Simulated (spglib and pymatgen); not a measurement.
The cell below is in an arbitrary setting: basis, origin, orientation and order of atoms are not standard.

```cif
data_K4Na16Sb12Sn4
_chemical_formula_sum 'K4 Na16 Sb12 Sn4'
_space_group_name_H-M_alt 'P 1'
_space_group_IT_number 1
_cell_length_a 17.43092
_cell_length_b 25.08625
_cell_length_c 9.26228
_cell_angle_alpha 137.178
_cell_angle_beta 58.384
_cell_angle_gamma 152.672
loop_
_space_group_symop_operation_xyz
  'x, y, z'
loop_
_atom_site_label
_atom_site_type_symbol
_atom_site_fract_x
_atom_site_fract_y
_atom_site_fract_z
_atom_site_occupancy
K1 K 0.05269 0.51412 0.98317 1
K2 K 0.22689 0.01412 0.65857 1
K3 K 0.10169 0.06312 0.53217 1
K4 K 0.27589 0.56312 0.20757 1
Na1 Na 0.90269 0.53552 0.52017 1
Na2 Na 0.41969 0.03552 0.16437 1
Na3 Na 0.51799 0.98712 0.31757 1
Na4 Na 0.42589 0.54172 0.67057 1
Na5 Na 0.90889 0.04172 0.02637 1
Na6 Na 0.74229 0.69952 0.41867 1
Na7 Na 0.62099 0.59012 0.92057 1
Na8 Na 0.54889 0.16462 0.89307 1
Na9 Na 0.81059 0.09012 0.87317 1
Na10 Na 0.58629 0.37772 0.77207 1
Na11 Na 0.03169 0.66462 0.04967 1
Na12 Na 0.42049 0.87772 0.59687 1
Na13 Na 0.70759 0.48712 0.27017 1
Na14 Na 0.90809 0.19952 0.59387 1
Na15 Na 0.77969 0.91262 0.29767 1
Na16 Na 0.29689 0.41262 0.14107 1
Sb1 Sb 0.18479 0.29822 0.69087 1
Sb2 Sb 0.66559 0.27902 0.67167 1
Sb3 Sb 0.28639 0.73822 0.77987 1
Sb4 Sb 0.04219 0.33902 0.41087 1
Sb5 Sb 0.44139 0.23822 0.31007 1
Sb6 Sb 0.53789 0.82732 0.15097 1
Sb7 Sb 0.36809 0.32732 0.11717 1
Sb8 Sb 0.96049 0.74992 0.07357 1
Sb9 Sb 0.88719 0.83902 0.88067 1
Sb10 Sb 0.66299 0.79822 0.51907 1
Sb11 Sb 0.14379 0.77902 0.49987 1
Sb12 Sb 0.79069 0.24992 0.03977 1
Sn1 Sn 0.92249 0.38692 0.46497 1
Sn2 Sn 0.10269 0.88692 0.92237 1
Sn3 Sn 0.22589 0.19032 0.26837 1
Sn4 Sn 0.40609 0.69032 0.72577 1
```

Reduce this cell to its standard setting and name the space group.

Monoclinic, point group 2/m, Pearson symbol mP36; the primitive cell holds 36 atoms. Sites, in one of the equivalent choices of origin:

Space group P2₁/c (No. 14); a = 9.262 Å, b = 8.392 Å, c = 17.431 Å, α = 90.00°, β = 121.62°, γ = 90.00°

```json
[
 {"atom": "K", "site": "4e", "symmetry": "1", "x": "0.0877", "y": "0.4755", "z": "0.4129"},
 {"atom": "Na", "site": "4e", "symmetry": "1", "x": "0.5721", "y": "0.4969", "z": "0.2415"},
 {"atom": "Na", "site": "4e", "symmetry": "1", "x": "0.1717", "y": "0.6260", "z": "0.2414"},
 {"atom": "Na", "site": "4e", "symmetry": "1", "x": "0.1624", "y": "0.3391", "z": "0.0829"},
 {"atom": "Na", "site": "4e", "symmetry": "1", "x": "0.7737", "y": "0.4485", "z": "0.0948"},
 {"atom": "Sn", "site": "4e", "symmetry": "1", "x": "0.4787", "y": "0.3483", "z": "0.4099"},
 {"atom": "Sb", "site": "4e", "symmetry": "1", "x": "0.4849", "y": "0.1996", "z": "0.0775"},
 {"atom": "Sb", "site": "4e", "symmetry": "1", "x": "0.2331", "y": "0.7113", "z": "0.0849"},
 {"atom": "Sb", "site": "4e", "symmetry": "1", "x": "0.1641", "y": "0.2404", "z": "0.2609"}
]
```

Structure: Materials Project mp-6758, relaxed with DFT. Analysis: spglib and pymatgen, 0.01 Å.
